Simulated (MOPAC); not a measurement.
MOPAC input (MNDO):

```
MNDO 1SCF CHARGE=-1 GEO-OK AUX(PRECISION=9) THREADS=1
HBrFGe

Ge   -1.07624000 1   -0.33385800 1    0.28248900 1
F    -1.65312100 1    1.36401400 1   -0.11715100 1
Br    1.44717200 1   -0.01985300 1   -0.19308500 1
H    -1.33324400 1   -0.89779400 1   -1.22730500 1
```

Output:

```
 *******************************************************************************
 **                                                                           **
 **                              MOPAC v23.2.5                                **
 **                                                                           **
 *******************************************************************************
 ** MOPAC's Digital Object Identifier: https://doi.org/10.5281/zenodo.6511958 **
 **                                                                           **
 ** Please cite the open-source release paper for use of this MOPAC version:  **
 ** J. E. Moussa and J. J. P. Stewart (2026)                                  **
 ** MOPAC: An open-source semiempirical molecular orbital program             **
 ** J. Open Source Softw., 11(119), 8025, https://doi.org/10.21105/joss.08025 **
 *******************************************************************************

                              MNDO CALCULATION RESULTS

 *******************************************************************************
 *  MNDO       - The MNDO Hamiltonian to be used
 *  GEO-OK     - OVERRIDE INTERATOMIC DISTANCE AND OTHER SAFETY CHECKS
 *
 *
 *
 *                 CHARGE ON SYSTEM = -1
 *
 *
 *
 *  1SCF       - DO 1 SCF AND THEN STOP
 *  AUX        - OUTPUT AUXILIARY INFORMATION
 *******************************************************************************
MNDO 1SCF CHARGE=-1 GEO-OK AUX(PRECISION=9) THREADS=1
 HBrFGe

   ATOM   CHEMICAL          X               Y               Z
  NUMBER   SYMBOL      (ANGSTROMS)     (ANGSTROMS)     (ANGSTROMS)

     1      Ge         -1.07624000  *  -0.33385800  *   0.28248900  *
     2       F         -1.65312100  *   1.36401400  *  -0.11715100  *
     3      Br          1.44717200  *  -0.01985300  *  -0.19308500  *
     4       H         -1.33324400  *  -0.89779400  *  -1.22730500  *

          CARTESIAN COORDINATES

    NO.       ATOM           X           Y           Z

     1        Ge         -1.0762     -0.3339      0.2825
     2         F         -1.6531      1.3640     -0.1172
     3        Br          1.4472     -0.0199     -0.1931
     4         H         -1.3332     -0.8978     -1.2273

  H: (MNDO): M.J.S. DEWAR, W. THIEL, J. AM. CHEM. SOC., 99, 4899, (1977)
  F: (MNDO): M.J.S. DEWAR, H.S. RZEPA, J. AM. CHEM. SOC., 100, 777, (1978)
 Ge: (MNDO): M.J.S.DEWAR, G.L.GRADY, E.F.HEALY,ORGANOMETALLICS 6 186-189 (1987)
 Br: (MNDO): M.J.S.DEWAR, E.F. HEALY, J. COMP. CHEM., 4, 542, (1983)

           Empirical Formula: H Ge F Br  =     4 atoms

      MOLECULAR POINT GROUP   :   C1

      RHF CALCULATION, NO. OF DOUBLY OCCUPIED LEVELS = 10

 -------------------------------------------------------------------------------
 MNDO 1SCF CHARGE=-1 GEO-OK AUX(PRECISION=9) THREADS=1
 HBrFGe

     1SCF WAS SPECIFIED, SO BFGS WAS NOT USED
     SCF FIELD WAS ACHIEVED

                              MNDO CALCULATION
                                                       MOPAC v23.2.5 Linux

          FINAL HEAT OF FORMATION =        -96.70286 KCAL/MOL =    -404.60478 KJ/MOL

          COSMO AREA              =        113.08 SQUARE ANGSTROMS
          COSMO VOLUME            =        102.12 CUBIC ANGSTROMS

          IONIZATION POTENTIAL    =          2.665033 EV
          HOMO LUMO ENERGIES (EV) =         -2.665  5.641
          NO. OF FILLED LEVELS    =         10
          MOLECULAR WEIGHT        =        172.5003         POINT GROUP:  C1

          MOLECULAR DIMENSIONS (Angstroms)

            Atom       Atom       Distance
           Br     3    F     2     3.39598
            H     4    F     2     2.21733
           Ge     1    F     2     1.01471

          SCF CALCULATIONS        =          1

   ATOM   CHEMICAL          X               Y               Z
  NUMBER   SYMBOL      (ANGSTROMS)     (ANGSTROMS)     (ANGSTROMS)

     1      Ge         -1.07624000  *  -0.33385800  *   0.28248900  *
     2       F         -1.65312100  *   1.36401400  *  -0.11715100  *
     3      Br          1.44717200  *  -0.01985300  *  -0.19308500  *
     4       H         -1.33324400  *  -0.89779400  *  -1.22730500  *

                             CARTESIAN COORDINATES

   1   Ge       -1.076240000    -0.333858000     0.282489000
   2    F       -1.653121000     1.364014000    -0.117151000
   3   Br        1.447172000    -0.019853000    -0.193085000
   4    H       -1.333244000    -0.897794000    -1.227305000

           Empirical Formula: H Ge F Br  =     4 atoms

      MOLECULAR POINT GROUP   :   C1

                  EIGENVALUES
 -35.21250 -17.46079  -9.95843  -9.10488  -8.99649  -8.08493  -5.81186  -5.36528
  -5.28595  -2.66503   5.64068   7.13485   8.65312

              NET ATOMIC CHARGES AND DIPOLE CONTRIBUTIONS

  ATOM NO.   TYPE          CHARGE      No. of ELECS.   s-Pop       p-Pop
    1         Ge           0.905476        3.0945     1.55151     1.54301
    2          F          -0.603702        7.6037     1.91056     5.69314
    3         Br          -0.770933        7.7709     1.99638     5.77455
    4          H          -0.530841        1.5308     1.53084
 DIPOLE           X         Y         Z       TOTAL
 POINT-CHG.    -1.714    -3.067     5.458     6.491
 HYBRID         0.827     1.883    -3.679     4.214
 SUM           -0.887    -1.184     1.779     2.314

          ATOMIC ORBITAL ELECTRON POPULATIONS

     Atom    s        px        py        pz
    1 Ge   1.55151   0.25250   0.44575   0.84477
    2  F   1.91056   1.94632   1.77435   1.97247
    3 Br   1.99638   1.78891   1.99467   1.99097
    4  H   1.53084

 **********************
 *                    *
 * JOB ENDED NORMALLY *
 *                    *
 **********************

 == MOPAC DONE ==
```

The dipole moment of an ion depends on the origin.

The geometry given is a B3LYP-D3(BJ)/def2-TZVP minimum.
